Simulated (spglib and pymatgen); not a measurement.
Simulated powder pattern, Fe Kα, λ = 1.93735 Å (kinematic, ideal powder, no thermal factors, no anomalous dispersion; the 14 strongest lines at most, above 1 %, up to 2θ = 90°):

```csv
2θ (°),I/Imax (%)
32.72,12
33.40,7.6
37.32,100
47.45,40
49.98,9.9
59.69,32
61.45,16
68.56,2.0
69.76,9.0
72.55,16
78.44,8.9
79.58,9.7
81.51,15
```

Task: Which structure gives this pattern?
A. LiGdSe2, R-3m, hexagonal axes (No. 166), a = b = 4.1035 Å, c = 19.3884 Å, α = β = 90.00°, γ = 120.00°
B. Gd2SeO2, P-3m1 (No. 164), a = b = 3.8929 Å, c = 6.8789 Å, α = β = 90.00°, γ = 120.00°
C. RbGdSe2, R-3m, hexagonal axes (No. 166), a = b = 4.2719 Å, c = 23.8260 Å, α = β = 90.00°, γ = 120.00°
D. Cs3(SeO4)2, C2/m (No. 12), a = 10.8730 Å, b = 6.3895 Å, c = 8.2086 Å, α = γ = 90.00°, β = 110.60°

Result: B, Gd2SeO2, P-3m1 (No. 164), a = b = 3.8929 Å, c = 6.8789 Å, α = β = 90.00°, γ = 120.00°

Other candidates: Cs3(SeO4)2, DFT-relaxed, Materials Project mp-1214772; LiGdSe2, DFT-relaxed, Materials Project mp-15792; RbGdSe2, DFT-relaxed, Materials Project mp-10781.

Coordinates from mp-13973 of the Materials Project (computed, not measured). Analysis: spglib and pymatgen, 0.01 Å.
